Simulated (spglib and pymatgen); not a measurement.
Space group Pnma (No. 62); a = 5.9866 Å, b = 7.8523 Å, c = 5.3809 Å, α = 90.00°, β = 90.00°, γ = 90.00°

```json
[
 {"atom": "Pr", "site": "4c", "symmetry": ".m.", "x": "0.0754", "y": "0.2500", "z": "0.9731"},
 {"atom": "Ru", "site": "4b", "symmetry": "-1", "x": "0.0000", "y": "0.0000", "z": "0.5000"},
 {"atom": "O", "site": "4c", "symmetry": ".m.", "x": "0.4635", "y": "0.2500", "z": "0.1056"},
 {"atom": "O", "site": "8d", "symmetry": "1", "x": "0.1974", "y": "0.5510", "z": "0.1843"}
]
```

Q: Do the factor-group analysis of the Γ-point phonons.

A: Point group mmm, 20 atoms in the primitive cell, 60 modes. Γ = 7Ag + 5B1g + 7B2g + 5B3g + 8Au + 10B1u + 8B2u + 10B3u. Acoustic: B1u + B2u + B3u. IR active: 9B1u + 7B2u + 9B3u. Raman active: 7Ag + 5B1g + 7B2g + 5B3g. Silent: 8Au. (Labels as in phonopy's character tables, standard setting.)

Coordinates from mp-20186 of the Materials Project (computed, not measured). By spglib and pymatgen, symprec 0.01 Å.
